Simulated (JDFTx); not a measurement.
YGa2(0001) slab cut from bulk YGa2 (space group P6/mmm, indices of the conventional cell, lattice of the Materials Project entry mp-1914, not re-optimised): 4 atoms in 3 planes, a 1x1 cell of 15.09 Å² (|a| = 4.174, |b| = 4.174 Å), 4.1 Å between the outermost planes, Y outermost, slab composition Y2Ga2, cell height 20.1 Å, 6×6×1 k mesh, Fermi smearing 0.01 Ha, no spin polarisation. Whether this polymorph is the ambient one wasn't checked.

Computed with JDFTx (a modified build): PBE, GBRV ultrasoft potentials, plane waves to 20/100 Ha. Vacuum. The outer atoms relax from bulk positions, keeping the cell's symmetry; the lattice is not PBE's own optimum in this code, and that strain can shift the moves by a few hundredths of an ångström. Input:

```
lattice \
  7.8876601146 -3.9438300573 0.0000000000 \
  0.0000000000 6.8309140218 0.0000000000 \
  0.0000000000 0.0000000000 37.9834951050
coords-type Lattice
ion Ga 0.6666666670 0.3333333330 0.0000000000 0
ion Ga 0.3333333330 0.6666666670 0.0000000000 0
ion Y 0.0000000000 0.0000000000 -0.1031718910 1
ion Y 0.0000000000 0.0000000000 0.1031718910 1
ion-species pseudo/ga_pbe_v1.4.upf
ion-species pseudo/y_pbe_v1.4.upf
elec-cutoff 20 100
elec-ex-corr gga-PBE
coulomb-interaction Slab 001
coulomb-truncation-embed 0 0 0
kpoint-folding 6 6 1
elec-smearing Fermi 0.01
lcao-params 10
elec-n-bands 41
electronic-scf nIterations 100 energyDiffThreshold 1e-07
ionic-minimize nIterations 10 energyDiffThreshold 1e-5 knormThreshold 4e-4
dump-name vac.$VAR
dump End State Ecomponents EigStats BandEigs Forces ElecDensity IonicPositions Fillings Kpoints Dtot
```

### Question
How far do the free atoms of the upper face move along the normal, and how much energy is released?

### Answer
Y (atom 4) -0.14 Å (positive: outward). The free energy falls by 0.085 eV per cell, 45 mJ/m².
